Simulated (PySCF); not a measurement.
Computed properties of BCl2H3O2Si, SMILES OB(O)[SiH](Cl)Cl

BCl₂H₃O₂Si, SMILES OB(O)[SiH](Cl)Cl. Geometry: B3LYP-D3(BJ)/def2-SVP. This is a generated structure with no PubChem entry under its InChIKey; it may be hypothetical. One conformer was computed; it need not be the lowest. All values are computed for the isolated molecule unless a solvent is named; none is compared with measurement here.

**Structure.** All 21 harmonic modes at B3LYP-D3(BJ)/def2-SVP (PySCF) are real, so it is a minimum. With heavy atoms numbered as in [SiH:1]([Cl:2])([Cl:3])[B:4]([OH:5])[OH:6], the shortest bond between them is B4–O6 at 1.353 Å and the longest Si1–Cl2 at 2.105 Å.

**Vibrations.** The strongest infrared lines (harmonic, unscaled, degenerate partners summed) lie at 1309 cm⁻¹ (259 km/mol, B 57 %, O 24 %, H 17 %), 1467 cm⁻¹ (238 km/mol, B 71 %, O 25 %), 3787 cm⁻¹ (141 km/mol, H 94 %). The softest mode is at 41 cm⁻¹ and the zero-point energy is 29.6 kcal/mol.

**Electronic structure.** CAM-B3LYP/def2-TZVP (PySCF) places the frontier levels at -9.77 and 0.09 eV, a gap of 9.86 eV, and gives a dipole moment of 1.86 D and a mean polarisability of 68.2 bohr³. PBE/def2-TZVP (PySCF) at the same geometry gives -7.06 and -1.91 eV, so its gap is 4.71 eV narrower. An orbital gap is neither the optical nor the fundamental gap.

**Excitations.** TDA-B3LYP/def2-SVPD (PySCF) has S1 at 5.95 eV (208 nm, f = 0.018, weak); the most intense of the 10 singlets computed lies at 7.08 eV (f = 0.04). T1 (TDA) is at 5.16 eV, 0.79 eV under S1. TDA-PBE/def2-SVPD (PySCF) puts S1 at 5.46 eV. No vertical singlet excitation falls in the visible range (under 3.1 eV).

**NMR.** GIAO shifts at HF/pcSseg-1 (PySCF) (non-relativistic, atoms alike by connectivity averaged): ¹H at 5.5 ppm against TMS; ²⁹Si at 10.5 ppm against TMS; ¹¹B at 18.1 ppm against BF3. Without spin–orbit terms, shifts of atoms bonded to Cl or Br come out too high.
